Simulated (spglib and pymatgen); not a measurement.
Space group Pna2₁ (No. 33); a = 10.8039 Å, b = 8.1647 Å, c = 5.0662 Å, α = β = γ = 90.00°

```json
[
 {"atom": "Li", "site": "4a", "symmetry": "1", "x": "0.1840", "y": "0.3131", "z": "0.7977"},
 {"atom": "Zn", "site": "4a", "symmetry": "1", "x": "0.1275", "y": "0.1201", "z": "0.2993"},
 {"atom": "H", "site": "4a", "symmetry": "1", "x": "0.0462", "y": "0.6767", "z": "0.3300"},
 {"atom": "H", "site": "4a", "symmetry": "1", "x": "0.0007", "y": "0.5268", "z": "0.1661"},
 {"atom": "P", "site": "4a", "symmetry": "1", "x": "0.3336", "y": "0.4100", "z": "0.3015"},
 {"atom": "O", "site": "4a", "symmetry": "1", "x": "0.2248", "y": "0.3113", "z": "0.4230"},
 {"atom": "O", "site": "4a", "symmetry": "1", "x": "0.1668", "y": "0.0865", "z": "0.9220"},
 {"atom": "O", "site": "4a", "symmetry": "1", "x": "0.1867", "y": "0.9251", "z": "0.4971"},
 {"atom": "O", "site": "4a", "symmetry": "1", "x": "0.4561", "y": "0.3217", "z": "0.3650"},
 {"atom": "O", "site": "4a", "symmetry": "1", "x": "0.0141", "y": "0.4124", "z": "0.8328"}
]
```

Problem. Do the factor-group analysis of the Γ-point phonons.

Solution. Point group mm2, 40 atoms in the primitive cell, 120 modes. Γ = 30A1 + 30A2 + 30B1 + 30B2. Acoustic: A1 + B1 + B2. IR active: 29A1 + 29B1 + 29B2. Raman active: 29A1 + 30A2 + 29B1 + 29B2. Silent: none. (Labels as in phonopy's character tables, standard setting.)

The structure is the DFT-relaxed one (GGA, GGA+U or r2SCAN) of Materials Project entry mp-24585. (spglib and pymatgen; tolerance 0.01 Å.)
